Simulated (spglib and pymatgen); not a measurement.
Er4Sb3 in I-43d

```cif
data_Er16Sb12
_chemical_formula_sum 'Er16 Sb12'
_space_group_name_H-M_alt 'I-43d'
_space_group_IT_number 220
_space_group_name_Hall 'I -4bd 2c 3'
_cell_length_a 9.08012
_cell_length_b 9.08012
_cell_length_c 9.08012
_cell_angle_alpha 90.000
_cell_angle_beta 90.000
_cell_angle_gamma 90.000
loop_
_atom_site_label
_atom_site_type_symbol
_atom_site_symmetry_multiplicity
_atom_site_Wyckoff_symbol
_atom_site_fract_x
_atom_site_fract_y
_atom_site_fract_z
_atom_site_occupancy
Er1 Er 16 c 0.07234 0.07234 0.07234 1
Sb1 Sb 12 a 0.00000 0.25000 0.37500 1
```

What layers does a cut along (111) meet, and what is the surface unit cell?

Surface mesh 12.841 Å × 12.841 Å, angle 120.0°, area 142.81 Å². The stacking repeats (up to a lateral shift) every 2.621 Å. Layers (atoms within 0.1 Å grouped), per mesh:

| layer | height (Å) | atoms | gap to next (Å) |
|---|---|---|---|
| 1 | 0.00 | Sb3 | 0.28 |
| 2 | 0.28 | Er3 | 0.21 |
| 3 | 0.48 | Er | 0.83 |
| 4 | 1.31 | Sb3 | 0.28 |
| 5 | 1.59 | Er3 | 0.21 |
| 6 | 1.79 | Er | 0.83 |

Coordinates from mp-12052 of the Materials Project (computed, not measured). By spglib and pymatgen, symprec 0.01 Å.
